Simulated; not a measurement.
# Deformation potentials of P (puckered monolayer) by GW, part 2 of 4

Does the cheap functional get the change of gap under strain right for P (puckered monolayer)?

A semilocal functional, HSE06 and G0W0, plane waves, PAW. Known limits of the many-body steps: not at the basis limit; coarse mesh for a sheet; bindings not settled in the k mesh.

So far. Step 4 (Unstrained: G0W0): The gap on the mesh goes from 0.92 eV to 1.72 eV, a correction of +0.80 eV. Between the two edge states, bare exchange in place of the xc potential would open the gap by 5.25 eV, and correlation takes back 4.45 eV. Step 5 (Unstrained: excitons): The lowest singlet stands at 1.041 eV, 0.683 eV under the least direct gap on its mesh.

## Step 6: Unstrained: HSE06

HSE06 mixes in a quarter of exact exchange at short range. Exchange couples all pairs of k points, which makes a full band path dear, so levels are read on the mesh and at chosen points.

This step: DFT, HSE06, plane waves, PAW.

input.yaml reads:

```yaml
crystal:
  lattice:
    - [4.625314468, 0.0, 0.0]
    - [0.0, 3.3039496056, 0.0]
    - [0.0, 0.0, 27.4]
  atoms:
    - { symbol: P, position: [0.0887029932, 0.0, 0.5383876146] }
    - { symbol: P, position: [0.4112970068, 0.5, 0.5383876146] }
    - { symbol: P, position: [0.5887029932, 0.5, 0.4616123854] }
    - { symbol: P, position: [0.9112970068, 0.0, 0.4616123854] }
  periodic: [true, true, false]
kpoints:
  mp_grid: { grid: [4, 6, 1] }
  band_path:
    path: [[0.0, 0.0, 0.0], [0.5, 0.0, 0.0], [0.5, 0.5, 0.0], [0.0, 0.5, 0.0]]
    npoints: 1
hamiltonian:
  xc: hse06
scf:
  occupations: { method: fixed }
  n_extra_bands: 5
output:
  eigenvalues: true
```

Command:

```console
dft run input.yaml --threads 3 --pin off --max-ram 92160MiB --backend cuda --events-out ev --progress --plain --runs-dir out --devices 1 --max-vram 13GiB  # rebuilt from the run's record
```

Numbers of over 12 decimals in the logs are rounded to 6 here.

Output:

```text
[...]
GPUs: using 1 of 1 available (devices: 1).
[...]
davidson cushion auto → on  (no smearing: the cushion is to keep the highest requested band from converging to the state above it; pin scf.eigensolver.cushion to override)
[...]
GPU FFT provider: cuFFT
GPU libraries: cuBLAS 13.8.2, cuFFT 12.4.0, cuSOLVER 12.3.4
Crystal: 4 atoms, lattice volume = 418.721 Å³
Basis set: ecut = 420 eV, 8259 PW (Γ)
[...]
k-point 0: bands = [... 6 lower, -9.0978, -7.3549, -7.2839, -5.5003, -3.8895, -3.1009, -1.9307, -1.2549, ... 1 higher]
  k-point 1: bands = [... 6 lower, -10.1354, -8.6498, -7.1967, -5.6419, -3.5548, -2.7637, -0.6250, -0.2812, ... 1 higher]
  k-point 2: bands = [... 6 lower, -9.2702, -8.6954, -7.5193, -6.4551, -3.7047, -2.7997, -2.4270, -1.9561, ... 1 higher]
  k-point 11: bands = [... 6 lower, -10.5080, -10.5080, -6.7195, -6.7195, -2.2970, -2.2970, -0.7578, -0.7578, ... 1 higher]
  the weakly bound empty levels are not read free of the cell's end (exact_exchange)
[key lines of the parts left out:]
Free energy (F): -3024.406905 eV
Fermi energy:    -5.500252 eV
```

It took 10 s on 1 × NVIDIA H100 80GB HBM3 (shared by 6 runs) with 3 threads of AMD EPYC 7R13 (Zen 3), shared host; peak memory 1.6 GiB.

This step gave:

```yaml
gap: 1.611 eV
valence_top_at: Γ
conduction_bottom_at: Γ
least_direct_gap: 1.611 eV
ionisation_potential_top_face: 5.500 eV
electron_affinity_top_face: 3.890 eV
```

The gap stands +0.69 eV against PBE.

## Step 7: Biaxial in xy +0.5 %: relaxing the ions

This step: DFT, PBE, plane waves, PAW.

The cell differs from the one that the last finished run ended in (a 4.625 → 4.648 Å, b 3.304 → 3.320 Å).

input.yaml reads:

```yaml
crystal:
  lattice:
    - [4.6484410403, 0.0, 0.0]
    - [0.0, 3.3204693536, 0.0]
    - [0.0, 0.0, 27.4]
  atoms:
    - { symbol: P, position: [0.0887029932, 0.0, 0.5383876146] }
    - { symbol: P, position: [0.4112970068, 0.5, 0.5383876146] }
    - { symbol: P, position: [0.5887029932, 0.5, 0.4616123854] }
    - { symbol: P, position: [0.9112970068, 0.0, 0.4616123854] }
  periodic: [true, true, false]
kpoints:
  mp_grid: { grid: [4, 6, 1] }
hamiltonian:
  xc: pbe
scf:
  occupations: { method: fermi_dirac, width: 0.02 }
relax:
  f_tol: 0.01
```

Output:

```text
GPUs: using 1 of 1 available (devices: 1).
[...]
GPU FFT provider: cuFFT
GPU libraries: cuBLAS 13.8.2, cuFFT 12.4.0, cuSOLVER 12.3.4
Crystal: 4 atoms, lattice volume = 422.919 Å³
Basis set: ecut = 420 eV, 8355 PW (Γ), exchange–correlation on 64×48×384 points (8 copies of the dense FFT grid, shifted against one another)
Bands: 14, of which v1, the nominal top of the filled ones, is band 10 counted from 1 (9 counted from 0)
[...]
max |Σ_I F_I| component: 4.24e-22 eV/Å
--- Relaxed structure (3 steps of the walk, 3 accepted, 0 SCFs on fresh bases) ---
  F+E_penalty+E_count = -3022.63532982 eV   max|allowed force component| = 1.324e-4 eV/Å
  cell:  # Å, volume = 422.9192 Å³
    - [4.6484410403, 0.0, 0.0]
    - [0.0, 3.3204693536, 0.0]
    - [0.0, 0.0, 27.4]
  atoms:
    - { symbol: P, position: [0.089711, 0, 0.538310] }
    - { symbol: P, position: [0.410289, 0.5, 0.538310] }
    - { symbol: P, position: [0.589711, 0.5, 0.461690] }
    - { symbol: P, position: [0.910289, 0, 0.461690] }
[key lines of the parts left out:]
SCF converged after 3 iterations
Free energy (F): -3022.635330 eV
Fermi energy:    -4.577092 eV
```

The job ended after 3.3 s (1 × NVIDIA H100 80GB HBM3 (shared by 6 runs) with 3 threads; peak memory 1 GiB; 3.1 s of CPU time).

The steps of the relaxation:

| step | energy less that of the first step (eV) | largest force component (eV/Å) |
| --- | --- | --- |
| 1 | 0.0000 | 0.0935 |
| 2 | -0.0008 | 0.0382 |
| 3 | -0.0009 | 0.0001 |

Forces are held to the 8 operations that the run works with; a distortion that breaks them can't arise in this run.

The relaxed structure:

```cif
data_structure
_symmetry_space_group_name_H-M 'P 1'
_symmetry_Int_Tables_number 1
_cell_length_a 4.6484
_cell_length_b 3.3205
_cell_length_c 27.4000
_cell_angle_alpha 90.000
_cell_angle_beta 90.000
_cell_angle_gamma 90.000
_cell_volume 422.92
loop_
_atom_site_label
_atom_site_type_symbol
_atom_site_fract_x
_atom_site_fract_y
_atom_site_fract_z
_atom_site_occupancy
P1 P 0.08971 0.00000 0.53831 1
P2 P 0.41029 0.50000 0.53831 1
P3 P 0.58971 0.50000 0.46169 1
P4 P 0.91029 0.00000 0.46169 1
```

## Step 8: Biaxial in xy +0.5 %: PBE

input.yaml reads:

```yaml
crystal:
  lattice:
    - [4.6484410403, 0.0, 0.0]
    - [0.0, 3.3204693536, 0.0]
    - [0.0, 0.0, 27.4]
  atoms:
    - { symbol: P, position: [0.0897108505, 0.0, 0.5383097418] }
    - { symbol: P, position: [0.4102891495, 0.5, 0.5383097418] }
    - { symbol: P, position: [0.5897108505, 0.5, 0.4616902582] }
    - { symbol: P, position: [0.9102891495, 0.0, 0.4616902582] }
  periodic: [true, true, false]
kpoints:
  mp_grid: { grid: [4, 6, 1] }
  band_path:
    path: [[0.0, 0.0, 0.0], [0.5, 0.0, 0.0], [0.5, 0.5, 0.0], [0.0, 0.5, 0.0]]
    npoints: 1
hamiltonian:
  xc: pbe
scf:
  occupations: { method: fermi_dirac, width: 0.02 }
  n_extra_bands: 5
output:
  eigenvalues: true
  forces: true
  stress: true
```

Output:

```text
[...]
GPUs: using 1 of 1 available (devices: 1).
[...]
GPU FFT provider: cuFFT
GPU libraries: cuBLAS 13.8.2, cuFFT 12.4.0, cuSOLVER 12.3.4
Crystal: 4 atoms, lattice volume = 422.919 Å³
Basis set: ecut = 420 eV, 8355 PW (Γ), exchange–correlation on 64×48×384 points (8 copies of the dense FFT grid, shifted against one another)
[...]
k-point 1: bands = [... 6 lower, -9.2074, -7.9783, -6.5672, -5.1954, -3.7955, -3.1436, -1.2251 (-1.2251°), -0.9490, ... 1 higher]
  k-point 2: bands = [... 6 lower, -8.4521, -7.9674, -6.9034, -5.9473, -3.9005, -3.1778, -2.7834, -2.2995, ... 1 higher]
  k-point 11: bands = [... 6 lower, -9.5737, -9.5737, -6.1340, -6.1340, -2.6719, -2.6719, -1.3151, -1.3151, ... 1 higher]
  ° read free of the cell's end (the report's vacuum.weakly_bound_levels)
[key lines of the parts left out:]
SCF converged after 6 iterations
Free energy (F): -3022.635330 eV
Fermi energy:    -4.577521 eV
P = ½ c Tr σ = -0.2986 N/m
```

Wall time 4 s (1 × NVIDIA H100 80GB HBM3 (shared by 6 runs) with 3 threads); peak memory 1 GiB; 3.6 s of CPU time.

Numbers from this step:

```yaml
gap: 0.9690 eV
valence_top_at: Γ
conduction_bottom_at: Γ
least_direct_gap: 0.9690 eV
ionisation_potential_top_face: 5.062 eV
electron_affinity_top_face: 4.093 eV
```

The gap is direct, at Γ.

## Step 9: Biaxial in xy +0.5 %: G0W0

This step: G0W0 on PBE, plane waves, PAW.

input.yaml, the sections that differ from step 8:

```yaml
kpoints:
  mp_grid: { grid: [4, 6, 1] }
scf:
  occupations: { method: fixed }
gw:
  n_empty_bands: 556
  ecut_chi: 70.0
  qp_bands: [v2, c2]
  qp_kpoints: band_edges
  screening: { model: contour_deformation }
# crystal, hamiltonian: as in step 8
# output: removed
```

Output:

```text
GPUs: using 1 of 1 available (devices: 1).
[...]
GPU FFT provider: cuFFT
GPU libraries: cuBLAS 13.8.2, cuFFT 12.4.0, cuSOLVER 12.3.4
Crystal: 4 atoms, lattice volume = 422.919 Å³
Basis set: ecut = 420 eV, 8355 PW (Γ)
Bands: 14, of which v1, the nominal top of the filled ones, is band 10 counted from 1 (9 counted from 0)
Symmetry: 8 space group operations
[...]
k-points: 12 of 24
[...]
1    12     -3.1435    -8.2626    -3.9130   -12.7183  0.6978    -2.5713    -2.6007  root
[...]
11     9     -6.1339   -15.4042     1.7186   -13.2287  0.6797    -6.6098    -6.5907  root
    11    10     -6.1339   -15.4042     1.7186   -13.2287  0.6797    -6.6098    -6.5907  root
    11    11     -2.6718    -7.6635    -3.9213   -12.1003  0.6968    -2.1288    -2.1563  root
    11    12     -2.6718    -7.6635    -3.9213   -12.1003  0.6968    -2.1288    -2.1563  root
[key lines of the parts left out:]
SCF converged after 6 iterations
Free energy (F): -3022.635359 eV
Fermi energy:    -5.061955 eV
```

The job ended after 21 s (1 × NVIDIA H100 80GB HBM3 (shared by 6 runs) with 3 threads; peak memory 2.7 GiB; 37 s of CPU time).

This step gave:

| Quantity | Value |
| --- | --- |
| bands summed | 566 |
| plane waves in the screening matrix | 559 |
| G0W0 gap on the mesh | 1.797 eV |
| k of the valence top | 0, 0, 0 |
| k of the conduction bottom | 0, 0, 0 |
| starting gap on the mesh | 0.9691 eV |
| least direct G0W0 gap on the computed points | 1.797 eV |

The gap on the mesh goes from 0.97 eV to 1.80 eV, a correction of +0.83 eV. Between the two edge states, bare exchange in place of the xc potential would open the gap by 5.27 eV, and correlation takes back 4.45 eV.

## Step 10: Biaxial in xy +0.5 %: excitons

This step: Bethe-Salpeter equation with static RPA screening on PBE, plane waves, PAW.

input.yaml, the sections that differ from step 9:

```yaml
kpoints:
  mp_grid: { grid: [6, 10, 1] }
gw:
  n_empty_bands: 198
  ecut_chi: 90
  qp_bands: [v1, c1]
  qp_kpoints: []
  bse:
    transition_bands: [v2, c4]
    qp_source: scissors
    spin: singlet
    broadening: 0.05
    e_max: 4
    de: 0.05
    n_excitons: 12
    scissors: 0.828
# crystal, hamiltonian, scf: as in step 9
```

Output:

```text
GPUs: using 1 of 1 available (devices: 1).
[...]
GPU FFT provider: cuFFT
GPU libraries: cuBLAS 13.8.2, cuFFT 12.4.0, cuSOLVER 12.3.4
Crystal: 4 atoms, lattice volume = 422.919 Å³
Basis set: ecut = 420 eV, 8355 PW (Γ)
Bands: 14, of which v1, the nominal top of the filled ones, is band 10 counted from 1 (9 counted from 0)
Symmetry: 8 space group operations
[...]
k-points: 24 of 60
[...]
k-point 2: bands = [... 6 lower, -9.0919, -8.1105, -6.5733, -5.2931, -3.6736, -3.4566, -1.1309, -0.9882]
  k-point 23: bands = [... 6 lower, -9.5789, -9.5789, -6.1391, -6.1391, -2.6760, -2.6760, -1.3201, -1.3201]
--- G₀W₀: static screening alone, 60 q-points, 198 empty bands' worth ---
[...]
no quasiparticle row is asked (gw.qp_kpoints: []): no self-energy is formed
[...]
direct gap over the transition bands E_g = 1.7986 eV
[...]
solver: dense (480 poles)
[...]
[key lines of the parts left out:]
SCF converged after 6 iterations
Free energy (F): -3022.652270 eV
Fermi energy:    -5.067483 eV
```

The job ended after 28 s (1 × NVIDIA H100 80GB HBM3 (shared by 6 runs) with 3 threads; peak memory 2.6 GiB).

Numbers from this step:

| Item | Value |
| --- | --- |
| lowest singlet exciton | 1.100 eV |
| binding of the lowest state below the direct gap | 0.6988 eV |
| first strong exciton (over a fiftieth of the strongest listed) | 1.100 eV |
| direct gap of the transition levels | 1.799 eV |
| transitions in the window | 480 |

The lowest singlet stands at 1.100 eV, 0.699 eV under the least direct gap on its mesh.

## Step 11: Biaxial in xy +0.5 %: HSE06

This step: DFT, HSE06, plane waves, PAW.

input.yaml reads:

```yaml
crystal:
  lattice:
    - [4.6484410403, 0.0, 0.0]
    - [0.0, 3.3204693536, 0.0]
    - [0.0, 0.0, 27.4]
  atoms:
    - { symbol: P, position: [0.0897108505, 0.0, 0.5383097418] }
    - { symbol: P, position: [0.4102891495, 0.5, 0.5383097418] }
    - { symbol: P, position: [0.5897108505, 0.5, 0.4616902582] }
    - { symbol: P, position: [0.9102891495, 0.0, 0.4616902582] }
  periodic: [true, true, false]
kpoints:
  mp_grid: { grid: [4, 6, 1] }
  band_path:
    path: [[0.0, 0.0, 0.0], [0.5, 0.0, 0.0], [0.5, 0.5, 0.0], [0.0, 0.5, 0.0]]
    npoints: 1
hamiltonian:
  xc: hse06
scf:
  occupations: { method: fixed }
  n_extra_bands: 5
output:
  eigenvalues: true
  write_density: true
  write_potential: true
  elf: true
  volumetric_format: npy
```

Output:

```text
[...]
GPUs: using 1 of 1 available (devices: 1).
[...]
GPU FFT provider: cuFFT
GPU libraries: cuBLAS 13.8.2, cuFFT 12.4.0, cuSOLVER 12.3.4
Crystal: 4 atoms, lattice volume = 422.919 Å³
Basis set: ecut = 420 eV, 8355 PW (Γ)
Bands: 15, of which v1, the nominal top of the filled ones, is band 10 counted from 1 (9 counted from 0)
Symmetry: 8 space group operations
[...]
k-points: 12 of 24
[...]
k-point 0: bands = [... 6 lower, -9.1549, -7.4193, -7.2396, -5.5163, -3.8550, -3.1755, -2.0411, -1.3508, ... 1 higher]
  k-point 1: bands = [... 6 lower, -10.1018, -8.6714, -7.1698, -5.6648, -3.5268, -2.8132, -0.7361, -0.3847, ... 1 higher]
  k-point 2: bands = [... 6 lower, -9.2542, -8.7090, -7.5303, -6.4753, -3.6848, -2.8229, -2.4454, -1.9449, ... 1 higher]
  k-point 11: bands = [... 6 lower, -10.4827, -10.4827, -6.7126, -6.7126, -2.3176, -2.3176, -0.8259, -0.8259, ... 1 higher]
  the weakly bound empty levels are not read free of the cell's end (exact_exchange)
[key lines of the parts left out:]
Free energy (F): -3024.399792 eV
Fermi energy:    -5.516280 eV
```

The job ended after 20 s (1 × NVIDIA H100 80GB HBM3 (shared by 6 runs) with 3 threads; peak memory 1.6 GiB; 21 s of CPU time).

Numbers from this step:

```yaml
gap: 1.661 eV
valence_top_at: Γ
conduction_bottom_at: Γ
least_direct_gap: 1.661 eV
ionisation_potential_top_face: 5.516 eV
electron_affinity_top_face: 3.855 eV
```

The gap stands +0.69 eV against PBE.

## Step 12: Biaxial in xy +1.0 %: relaxing the ions

This step: DFT, PBE, plane waves, PAW.

The cell differs from the one that the last finished run ended in (a 4.648 → 4.672 Å, b 3.320 → 3.337 Å).

input.yaml reads:

```yaml
crystal:
  lattice:
    - [4.6715676127, 0.0, 0.0]
    - [0.0, 3.3369891017, 0.0]
    - [0.0, 0.0, 27.4]
  atoms:
    - { symbol: P, position: [0.0887029932, 0.0, 0.5383876146] }
    - { symbol: P, position: [0.4112970068, 0.5, 0.5383876146] }
    - { symbol: P, position: [0.5887029932, 0.5, 0.4616123854] }
    - { symbol: P, position: [0.9112970068, 0.0, 0.4616123854] }
  periodic: [true, true, false]
kpoints:
  mp_grid: { grid: [4, 6, 1] }
hamiltonian:
  xc: pbe
scf:
  occupations: { method: fermi_dirac, width: 0.02 }
relax:
  f_tol: 0.01
```

Output:

```text
GPUs: using 1 of 1 available (devices: 1).
[...]
GPU FFT provider: cuFFT
GPU libraries: cuBLAS 13.8.2, cuFFT 12.4.0, cuSOLVER 12.3.4
Crystal: 4 atoms, lattice volume = 427.138 Å³
Basis set: ecut = 420 eV, 8427 PW (Γ), exchange–correlation on 64×48×384 points (8 copies of the dense FFT grid, shifted against one another)
Bands: 14, of which v1, the nominal top of the filled ones, is band 10 counted from 1 (9 counted from 0)
[...]
--- Relaxed structure (4 steps of the walk, 4 accepted, 0 SCFs on fresh bases) ---
  F+E_penalty+E_count = -3022.63062069 eV   max|allowed force component| = 4.978e-4 eV/Å
  cell:  # Å, volume = 427.1378 Å³
    - [4.6715676127, 0.0, 0.0]
    - [0.0, 3.3369891017, 0.0]
    - [0.0, 0.0, 27.4]
  atoms:
    - { symbol: P, position: [0.090705, 0.0, 0.538230] }
    - { symbol: P, position: [0.409295, 0.5, 0.538230] }
    - { symbol: P, position: [0.590705, 0.5, 0.461770] }
    - { symbol: P, position: [0.909295, 0.0, 0.461770] }
[key lines of the parts left out:]
SCF converged after 2 iterations
Free energy (F): -3022.630621 eV
Fermi energy:    -4.567400 eV
```

The job ended after 7.3 s (1 × NVIDIA H100 80GB HBM3 (shared by 6 runs) with 3 threads; peak memory 1 GiB; 5.2 s of CPU time).

The steps of the relaxation:

| step | energy less that of the first step (eV) | largest force component (eV/Å) |
| --- | --- | --- |
| 1 | 0.0000 | 0.1815 |
| 2 | -0.0031 | 0.0742 |
| 3 | -0.0037 | 0.0004 |
| 4 | -0.0037 | 0.0005 |

Forces are held to the 8 operations that the run works with; a distortion that breaks them can't arise in this run.

The atoms that moved most (Å):

| atom | dx | dy | dz | length |
| --- | --- | --- | --- | --- |
| P2 | -0.009 | 0.000 | -0.004 | 0.010 |
| P1 | 0.009 | 0.000 | -0.004 | 0.010 |
| P3 | 0.009 | 0.000 | 0.004 | 0.010 |
| P4 | -0.009 | 0.000 | 0.004 | 0.010 |

The relaxed structure:

```cif
data_structure
_symmetry_space_group_name_H-M 'P 1'
_symmetry_Int_Tables_number 1
_cell_length_a 4.6716
_cell_length_b 3.3370
_cell_length_c 27.4000
_cell_angle_alpha 90.000
_cell_angle_beta 90.000
_cell_angle_gamma 90.000
_cell_volume 427.14
loop_
_atom_site_label
_atom_site_type_symbol
_atom_site_fract_x
_atom_site_fract_y
_atom_site_fract_z
_atom_site_occupancy
P1 P 0.09071 0.00000 0.53823 1
P2 P 0.40929 0.50000 0.53823 1
P3 P 0.59071 0.50000 0.46177 1
P4 P 0.90929 0.00000 0.46177 1
```

## Step 13: Biaxial in xy +1.0 %: PBE

input.yaml reads:

```yaml
crystal:
  lattice:
    - [4.6715676127, 0.0, 0.0]
    - [0.0, 3.3369891017, 0.0]
    - [0.0, 0.0, 27.4]
  atoms:
    - { symbol: P, position: [0.0907054984, 0.0, 0.5382303173] }
    - { symbol: P, position: [0.4092945016, 0.5, 0.5382303173] }
    - { symbol: P, position: [0.5907054984, 0.5, 0.4617696827] }
    - { symbol: P, position: [0.9092945016, 0.0, 0.4617696827] }
  periodic: [true, true, false]
kpoints:
  mp_grid: { grid: [4, 6, 1] }
  band_path:
    path: [[0.0, 0.0, 0.0], [0.5, 0.0, 0.0], [0.5, 0.5, 0.0], [0.0, 0.5, 0.0]]
    npoints: 1
hamiltonian:
  xc: pbe
scf:
  occupations: { method: fermi_dirac, width: 0.02 }
  n_extra_bands: 5
output:
  eigenvalues: true
  forces: true
  stress: true
```

Output:

```text
[...]
GPUs: using 1 of 1 available (devices: 1).
[...]
GPU FFT provider: cuFFT
GPU libraries: cuBLAS 13.8.2, cuFFT 12.4.0, cuSOLVER 12.3.4
Crystal: 4 atoms, lattice volume = 427.138 Å³
Basis set: ecut = 420 eV, 8427 PW (Γ), exchange–correlation on 64×48×384 points (8 copies of the dense FFT grid, shifted against one another)
[...]
k-point 1: bands = [... 6 lower, -9.1776, -7.9977, -6.5447, -5.2145, -3.7696, -3.1874, -1.3300 (-1.3300°), -1.0493, ... 1 higher]
  k-point 2: bands = [... 6 lower, -8.4373, -7.9787, -6.9141, -5.9636, -3.8803, -3.2002, -2.8020, -2.2858, ... 1 higher]
  k-point 11: bands = [... 6 lower, -9.5508, -9.5508, -6.1270, -6.1270, -2.6930, -2.6930, -1.3749, -1.3749, ... 1 higher]
  ° read free of the cell's end (the report's vacuum.weakly_bound_levels)
[key lines of the parts left out:]
SCF converged after 6 iterations
Free energy (F): -3022.630621 eV
Fermi energy:    -4.567737 eV
P = ½ c Tr σ = -0.6791 N/m
```

It took 6 s on 1 × NVIDIA H100 80GB HBM3 (shared by 6 runs) with 3 threads; peak memory 1 GiB.

Numbers from this step:

| Item | Value |
| --- | --- |
| gap | 1.014 eV |
| valence top at | Γ |
| conduction bottom at | Γ |
| least direct gap | 1.014 eV |
| ionisation potential (top face) | 5.075 eV |
| electron affinity (top face) | 4.061 eV |

The gap is direct, at Γ.

(Part 2 of 4 ends here.)

[Paths, hosts, dates, memory and timing lines, banners, echoed tables and standing remarks are left out of the program output.]

[Logs are printed without paths, hosts, clocks, repeated set-up lines and the standing remarks that a program may print on its own settings, such as how far it seeks lower states.]

[Runs of the session that timed out or met a known fault of the program may be left out.]

[Cells called generated may have been cut or substituted from an entry of the Crystallography Open Database or the Materials Project.]

[Hosts, paths, dates, database ids (printed as entryN), source tags and the programs' standing remarks are cut or masked in the printed files.]
